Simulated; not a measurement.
Molecule: TaH$_{4}$, charge 1, multiplicity 1. The spin state was set by rule; other spins were not relaxed. SMILES of the parent species: [TaH4]
Geometry from a B3LYP-D3(BJ)/def2-TZVP optimisation:
```xyz
5

Ta     0.0000     0.0000     0.0000
H      1.2596    -0.2521     1.1670
H     -1.2433     0.9912     0.6957
H     -0.6728    -1.5308    -0.4648
H      0.6565     0.7917    -1.3980
```
Charge +1, spin multiplicity 1.

Parts of the frozen-core correlation energy in def2-SVP (hartree). Frozen orbitals: 4; correlated occupied orbitals by spin: 4 and 4; virtual: 44 and 44. Spin-orbit coupling is left out. In def2 rows, elements after Kr have scalar-relativistic effective core potentials.

```tsv
term	value
reference (HF)	-58.31713
MP2 opposite-spin	-0.11575
MP2 same-spin	-0.01330
CCSD correlation	-0.16140
(T)	-0.00358
CCSDT minus CCSD(T)	-0.00071
T1 diagnostic	0.025
largest doubles amplitude	0.041
```
